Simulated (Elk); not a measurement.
Band structure of CaZn (P1, 2 atoms in the cell).

```yaml
crystal:
  lattice:
    - [1.95899, 1.13102, 4.29705]
    - [-1.95899, 1.13102, 4.29705]
    - [0.00000, -2.26205, 4.29705]
  atoms:
    - { symbol: Ca, position: [0.99643, 0.99747, 0.99423] }
    - { symbol: Zn, position: [0.50357, 0.50253, 0.50577] }
```

Level of theory: PBEsol, all-electron FP-LAPW, Elk's shipped species files, default APW+lo basis (Elk).

Settings: xctype = 22; rgkmax = 7; stype = 0; swidth = 0.00734986 Ha; ngridk = 7 7 7.

The starting cell comes from a database of computed structures (which also holds hypothetical and non-ambient phases and stackings), without a prior relaxation at this level. Its atoms were displaced at random from the sites of space group no. 166. Values depend on the basis (sphere radii, cutoffs, local orbitals), which need not be converged.

Levels in eV from the Fermi level, bands 11 to 18:
```
point     11     12     13     14     15    16    17    18
-----  -----  -----  -----  -----  -----  ----  ----  ----
B      -7.00  -6.95  -2.98  -0.34  -0.14  0.39  3.44  3.65
Z      -6.98  -6.98  -4.63  -2.75   2.30  2.30  3.76  4.38
Γ      -7.00  -7.00  -6.06   1.16   2.10  3.12  3.13  4.18
X      -6.98  -6.97  -2.94  -0.40  -0.28  0.76  2.64  4.38
```

Bands cross the Fermi level along this path, so the cell is metallic at this level.
